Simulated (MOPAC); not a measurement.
MOPAC input (AM1):

```
AM1 1SCF CHARGE=1 GEO-OK AUX(PRECISION=9) THREADS=1
FSi

Si   -0.00000000 1   -0.00000000 1   -0.63346213 1
F     0.00000000 1    0.00000000 1    0.98538554 1
```

Output:

```
 *******************************************************************************
 **                                                                           **
 **                              MOPAC v23.2.5                                **
 **                                                                           **
 *******************************************************************************
 ** MOPAC's Digital Object Identifier: https://doi.org/10.5281/zenodo.6511958 **
 **                                                                           **
 ** Please cite the open-source release paper for use of this MOPAC version:  **
 ** J. E. Moussa and J. J. P. Stewart (2026)                                  **
 ** MOPAC: An open-source semiempirical molecular orbital program             **
 ** J. Open Source Softw., 11(119), 8025, https://doi.org/10.21105/joss.08025 **
 *******************************************************************************

                              AM1 CALCULATION RESULTS

 *******************************************************************************
 *  AM1        - The AM1 Hamiltonian to be used
 *  GEO-OK     - OVERRIDE INTERATOMIC DISTANCE AND OTHER SAFETY CHECKS
 *
 *
 *
 *                 CHARGE ON SYSTEM = +1
 *
 *
 *
 *  1SCF       - DO 1 SCF AND THEN STOP
 *  AUX        - OUTPUT AUXILIARY INFORMATION
 *******************************************************************************
AM1 1SCF CHARGE=1 GEO-OK AUX(PRECISION=9) THREADS=1
 FSi

   ATOM   CHEMICAL          X               Y               Z
  NUMBER   SYMBOL      (ANGSTROMS)     (ANGSTROMS)     (ANGSTROMS)

     1      Si         -0.00000000  *  -0.00000000  *  -0.63346213  *
     2       F          0.00000000  *   0.00000000  *   0.98538554  *

          CARTESIAN COORDINATES

    NO.       ATOM           X           Y           Z

     1        Si         -0.0000     -0.0000     -0.6335
     2         F          0.0000      0.0000      0.9854

  F: (AM1): M.J.S. DEWAR AND E. G. ZOEBISCH, THEOCHEM, 180, 1 (1988).
 Si: (AM1): M.J.S.DEWAR, C. JIE, ORGANOMETALLICS, 6, 1486-1490 (1987).

           Empirical Formula: Si F  =     2 atoms

      MOLECULAR POINT GROUP   :   C*v

      RHF CALCULATION, NO. OF DOUBLY OCCUPIED LEVELS = 5

 -------------------------------------------------------------------------------
 AM1 1SCF CHARGE=1 GEO-OK AUX(PRECISION=9) THREADS=1
 FSi

     1SCF WAS SPECIFIED, SO BFGS WAS NOT USED
     SCF FIELD WAS ACHIEVED

                              AM1 CALCULATION
                                                       MOPAC v23.2.5 Linux

          FINAL HEAT OF FORMATION =        137.52005 KCAL/MOL =     575.38389 KJ/MOL

          COSMO AREA              =         81.75 SQUARE ANGSTROMS
          COSMO VOLUME            =         68.07 CUBIC ANGSTROMS

          IONIZATION POTENTIAL    =         15.749199 EV
          HOMO LUMO ENERGIES (EV) =        -15.749 -6.997
          NO. OF FILLED LEVELS    =          5
          MOLECULAR WEIGHT        =         47.0839         POINT GROUP:  C*v

          MOLECULAR DIMENSIONS (Angstroms)

            Atom       Atom       Distance
            F     2   Si     1     1.61885
            F     2   Si     1     0.00000
           Si     1    F     2     0.00000

          SCF CALCULATIONS        =          1

   ATOM   CHEMICAL          X               Y               Z
  NUMBER   SYMBOL      (ANGSTROMS)     (ANGSTROMS)     (ANGSTROMS)

     1      Si         -0.00000000  *  -0.00000000  *  -0.63346213  *
     2       F          0.00000000  *   0.00000000  *   0.98538554  *

                             CARTESIAN COORDINATES

   1   Si       -0.000000000    -0.000000000    -0.633462130
   2    F        0.000000000     0.000000000     0.985385540

           Empirical Formula: Si F  =     2 atoms

      MOLECULAR POINT GROUP   :   C*v

                  EIGENVALUES
 -54.73722 -23.13074 -21.53058 -21.53058 -15.74920  -6.99688  -6.99688  -3.82730

              NET ATOMIC CHARGES AND DIPOLE CONTRIBUTIONS

  ATOM NO.   TYPE          CHARGE      No. of ELECS.   s-Pop       p-Pop
    1         Si           1.375356        2.6246     1.81143     0.81322
    2          F          -0.375356        7.3754     1.87767     5.49769
 DIPOLE           X         Y         Z       TOTAL
 POINT-CHG.     0.000     0.000    -6.056     6.056
 HYBRID        -0.000    -0.000     2.800     2.800
 SUM           -0.000    -0.000    -3.257     3.257

          ATOMIC ORBITAL ELECTRON POPULATIONS

     Atom    s        px        py        pz
    1 Si   1.81143   0.15008   0.15008   0.51306
    2  F   1.87767   1.84992   1.84992   1.79784

 **********************
 *                    *
 * JOB ENDED NORMALLY *
 *                    *
 **********************

 == MOPAC DONE ==
```

The dipole moment of an ion depends on the origin.
